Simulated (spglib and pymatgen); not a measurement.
Space group Pna2₁ (No. 33); a = 9.573 Å, b = 5.006 Å, c = 9.096 Å, α = β = γ = 90.00°

```tsv
atom	site	symmetry	x	y	z
Li	4a	1	0.3791	0.3965	0.3518
Mo	4a	1	0.1614	0.8901	0.4984
As	4a	1	0.0515	0.6000	0.1786
O	4a	1	0.0161	0.7619	0.3446
O	4a	1	0.2502	0.0818	0.3709
O	4a	1	0.2446	0.0961	0.9947
O	4a	1	0.2336	0.5537	0.1718
O	4a	1	0.0045	0.2029	0.5365
O	4a	1	0.4761	0.2092	0.1725
```

List the strongest reflections for neutron radiation (λ = 1.5401 Å).

Simulated powder pattern, neutron, λ = 1.5401 Å (kinematic, ideal powder, no thermal factors, coherent scattering alone; the 30 strongest lines at most, above 1 %, up to 2θ = 90°):

| 2θ (°) | d (Å) | I/Imax (%) | hkl |
|---|---|---|---|
| 19.50 | 4.548 | 16 | (002) |
| 20.23 | 4.385 | 16 | (011) |
| 20.95 | 4.236 | 23 | (201) |
| 22.27 | 3.987 | 31 | (111) |
| 25.72 | 3.459 | 13 | (210) |
| 27.01 | 3.297 | 27 | (202) |
| 28.07 | 3.176 | 37 | (112) |
| 35.83 | 2.503 | 39 | (113)+(020) |
| 37.09 | 2.421 | 16 | (120) |
| 37.54 | 2.393 | 58 | (400) |
| 39.48 | 2.280 | 100 | (213) |
| 40.63 | 2.218 | 54 | (220) |
| 44.73 | 2.024 | 16 | (114) |
| 44.99 | 2.013 | 15 | (313) |
| 47.17 | 1.925 | 17 | (321) |
| 50.44 | 1.807 | 14 | (322) |
| 59.99 | 1.540 | 47 | (513) |
| 60.85 | 1.521 | 35 | (520) |
| 61.05 | 1.516 | 37 | (006) |
| 63.58 | 1.462 | 68 | (033) |
| 69.04 | 1.359 | 26 | (613) |
| 69.83 | 1.345 | 17 | (620) |
| 73.92 | 1.281 | 28 | (406) |
| 75.94 | 1.252 | 29 | (226) |
| 76.23 | 1.248 | 52 | (433) |
| 77.56 | 1.229 | 15 | (141) |
| 79.08 | 1.210 | 16 | (713) |
| 80.57 | 1.191 | 17 | (235) |
| 83.16 | 1.160 | 17 | (722) |
| 88.23 | 1.106 | 14 | (208) |

Coordinates from mp-560015 of the Materials Project (computed, not measured). By spglib and pymatgen, symprec 0.01 Å.
